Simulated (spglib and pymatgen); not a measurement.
# La2CuSbS5 in Ima2

Space group Ima2 (No. 46); a = 13.312 Å, b = 7.564 Å, c = 7.680 Å, α = 90.00°, β = 90.00°, γ = 90.00°

| atom | site | symmetry | x | y | z |
|---|---|---|---|---|---|
| La | 4a | ..2 | 0.0000 | 0.0000 | 0.2823 |
| La | 4b | m.. | 0.2500 | 0.6343 | 0.1659 |
| Cu | 4a | ..2 | 0.0000 | 0.0000 | 0.8167 |
| Sb | 4b | m.. | 0.2500 | 0.3292 | 0.4974 |
| S | 8c | 1 | 0.1013 | 0.3389 | 0.1145 |
| S | 8c | 1 | 0.1053 | 0.6802 | 0.4550 |
| S | 4b | m.. | 0.2500 | 0.0081 | 0.2832 |

Do the factor-group analysis of the Γ-point phonons.

Point group mm2, 18 atoms in the primitive cell, 54 modes. Γ = 14A1 + 11A2 + 13B1 + 16B2. Acoustic: A1 + B1 + B2. IR active: 13A1 + 12B1 + 15B2. Raman active: 13A1 + 11A2 + 12B1 + 15B2. Silent: none. (Labels as in phonopy's character tables, standard setting.)…

Which tensor components does the point group allow?


- Point group: mm2
- Centre of inversion: no
- Chiral (Sohncke) group: no
- Spontaneous polarisation: allowed, components z
- Dielectric tensor: 3 independent; non-zero ε11, ε22, ε33
- Piezoelectric tensor: 5 independent; non-zero d15, d24, d31, d32, d33
- Elastic tensor: 9 independent; non-zero C11, C12, C13, C22, C23, C33, C44, C55, C66

(Cartesian frame: a along x, b in the xy plane; Voigt indices.)

Coordinates from mp-1105298 of the Materials Project (computed, not measured). Worked out with spglib and pymatgen to 0.01 Å.
